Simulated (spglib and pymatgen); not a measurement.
# YPd in Cmcm

Space group Cmcm (No. 63); a = 3.735 Å, b = 10.507 Å, c = 4.555 Å, α = β = γ = 90.00°

```json
[
 {"atom": "Y", "site": "4c", "symmetry": "m2m", "x": "0.0000", "y": "0.1370", "z": "0.7500"},
 {"atom": "Pd", "site": "4c", "symmetry": "m2m", "x": "0.0000", "y": "0.5852", "z": "0.2500"}
]
```

### Question
What layers does a cut along (001) meet, and what is the surface unit cell?

### Answer
Surface mesh 3.735 Å × 5.576 Å, angle 109.6°, area 19.62 Å². The stacking repeats (up to a lateral shift) every 4.555 Å. Layers (atoms within 0.1 Å grouped), per mesh:

```csv
layer,height (Å),atoms,gap to next (Å)
1,0.00,Pd Y,2.28
2,2.28,Pd Y,2.28
```

The structure is the DFT-relaxed one (GGA, GGA+U or r2SCAN) of Materials Project entry mp-1066136. By spglib and pymatgen, symprec 0.01 Å.
